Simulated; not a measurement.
A set of cells, compared by their P–P–P angle.

Cell A: a layer of P (black phosphorus, Cmce), 4 atoms, rectangular cell of 3.32 × 4.16 Å (13.8 Å²), symmetry Pmna within 0.02 Å, 2.2 Å thick under 16 Å of vacuum, in-plane vectors held at the crystal's; planes from bottom to top: P2 × 2; all atoms within 0.5 Å of the crystal's sites, in a cell too small to show a reconstruction; spin state with PBE: run without spin, k-point mesh 9×7×1.
```
P
1.0
    3.32323     0.00000     0.00000
    0.00000     4.15829     0.00000
    0.00000     0.00000    18.00932
P
4
Cartesian
  0.00000   0.30137  10.08092
  1.66162   1.77778  10.08092
  1.66162   2.38051   7.92840
  0.00000   3.85693   7.92840
```

Cell B: a sheet of composition P2, 2 atoms, hexagonal cell of 3.25 Å (9.2 Å²), symmetry P-3m1 within 0.02 Å, 1.2 Å thick under 16 Å of vacuum, in-plane vectors relaxed; planes from bottom to top: P × 2; a model cell; spin state with PBE: run without spin, k-point mesh 12×12×1.
```yaml
crystal:
  lattice:
    - [3.25343, 0.00000, 0.00000]
    - [-1.62672, 2.81756, 0.00000]
    - [0.00000, 0.00000, 17.24000]
  atoms:
    - { symbol: P, position: [0.33333, 0.66667, 0.53614] }
    - { symbol: P, position: [0.66667, 0.33333, 0.46386] }
```

Plane-wave PAW calculations with the program, its PAW set soft_1. Each column's cells are at rest at that level; cells on a host keep its relaxed lattice. The structures are the rest points that the relaxations reached, not proven lowest. The meshes named are those of the closing points. Atoms count as bonded under 1.18 times the sum of their covalent radii (1.35 for H and a metal); two metal atoms count in their first shell alone, and not where both have two or more other neighbours (but for close pairs of Ga, In, Hg or Tl). Mean, with the range where angles differ.

Values (°):

| system | PBE+D3(BJ) |
|---|---|
| A | 99.1 (96.8 to 100.3) |
| B | 92.4 |

With PBE+D3(BJ) the value of A exceeds that of B by 6.7°.
